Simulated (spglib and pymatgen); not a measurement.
```
CELL_PARAMETERS angstrom
      5.55890     0.00000     0.00000
     -2.77945     4.81415     0.00000
      0.00000     0.00000     6.73680
ATOMIC_POSITIONS crystal
  Ce 0.66667 0.33333 0.25000
  Ce 0.33333 0.66667 0.75000
  Ce 0.00000 0.00000 0.00000
  Ce 0.00000 0.00000 0.50000
  In 0.33333 0.66667 0.25000
  In 0.66667 0.33333 0.75000
```

Problem. Compute the reciprocal basis b1, b2, b3 (a_i·b_j = 2π δ_ij).

Solution. rows in 1/Å:
```
1.1303  0.6526  0.0000
0.0000  1.3051  0.0000
0.0000  0.0000  0.9327
```

Zone volume 1.376 Å⁻³.

Problem. How many irreducible k-points remain of a Γ-centred 7×7×5 mesh, with time reversal?

Solution. 24 of 245.

Problem. Which high-symmetry points and path would a band plot use?

Solution. This is not unique; one that fits is the path of Hinuma et al. (seekpath, lattice type hP2): Γ–M, M–K, K–Γ, Γ–A, A–L, L–H, H–A, L–M, H–K.

| point | k1 | k2 | k3 |
|---|---|---|---|
| Γ | 0.0000 | 0.0000 | 0.0000 |
| M | 0.5000 | 0.0000 | 0.0000 |
| K | 0.3333 | 0.3333 | 0.0000 |
| A | 0.0000 | 0.0000 | 0.5000 |
| L | 0.5000 | 0.0000 | 0.5000 |
| H | 0.3333 | 0.3333 | 0.5000 |

Coordinates from mp-19733 of the Materials Project (computed, not measured). Worked out with spglib and pymatgen to 0.01 Å.
